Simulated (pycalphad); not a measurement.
Source of the numbers: pycalphad with the COST 507 light-alloy database (1999); pressure 1 atm. The database dates from 1999; later assessments differ in places, in temperatures and in the compounds included. Amounts are mole fractions of atoms.

Task: Give the equilibrium state of Al-11.74Mn-5.162Fe (wt.%) at 802 °C.

Result: liquid, fraction 0.774, with 7.5 Mn, 3.4 Fe wt.%; AL4MN, fraction 0.178, with 28.9 Mn, 4.9 Fe wt.%; AL13FE4, fraction 0.048, with 8.6 Mn, 30.7 Fe wt.%.

Task: Give the equilibrium state of Al-11.74Mn-5.162Fe (wt.%) at 452 °C.

Result: AL6MN, fraction 0.632, with 17.7 Mn, 7.8 Fe wt.%; fcc, fraction 0.368, with 0.06 Mn, <0.01 Fe wt.%.

Database names, with the compositions (at.%) that they take in these runs: AL4MN: Al 80 Mn 17 Fe 3; AL13FE4: Al 76 Fe 19 Mn 5; AL6MN: Al 86 Mn 10 Fe 4.
